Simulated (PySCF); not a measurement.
Precursor series metal swap MX4 OH. All species are isolated molecules in the gas phase. One relaxed conformer stands for each flexible species; it need not be the lowest.

Computed with TPSSh-D3(BJ)/def2-TZVP // BP86-D3(BJ)/def2-SVP (PySCF). 

| species | mean distance from the central atom to its bonded neighbours (Å) | charge on the central atom (Mulliken) (e) | HOMO (eV) | LUMO (eV) |
|---|---|---|---|---|
| M = Ti ([Ti(OH)4]) | 1.810 | 1.50 | -8.07 | (withheld) |
| M = Zr ([Zr(OH)4]) | 1.940 | (withheld) | -7.51 | -0.20 |
| M = Hf | 1.942 | 1.64 | -7.46 | -0.13 |
| M = V, oxo ([V(=O)(OH)3]) | 1.726 | 1.43 | -8.23 | -2.94 |
| M = Nb, oxo ([Nb(=O)(OH)3]) | 1.868 | 1.79 | -8.36 | (withheld) |
| M = Mo, oxo ([Mo(=O)(OH)4]) | 1.873 | (withheld) | (withheld) | -4.28 |
| M = W, oxo | 1.888 | 1.53 | -8.35 | -3.49 |
| M = Cr, dioxo | (withheld) | (withheld) | (withheld) | -4.54 |

Q: Some entries are withheld; supply them.

A: 
- M = Ti ([Ti(OH)4]), LUMO (eV): -1.81
- M = Zr ([Zr(OH)4]), charge on the central atom (Mulliken) (e): 1.85
- M = Nb, oxo ([Nb(=O)(OH)3]), LUMO (eV): -1.38
- M = Mo, oxo ([Mo(=O)(OH)4]), charge on the central atom (Mulliken) (e): 1.70
- M = Mo, oxo ([Mo(=O)(OH)4]), HOMO (eV): -8.31
- M = Cr, dioxo, mean distance from the central atom to its bonded neighbours (Å): 1.657
- M = Cr, dioxo, charge on the central atom (Mulliken) (e): 1.42
- M = Cr, dioxo, HOMO (eV): -8.26
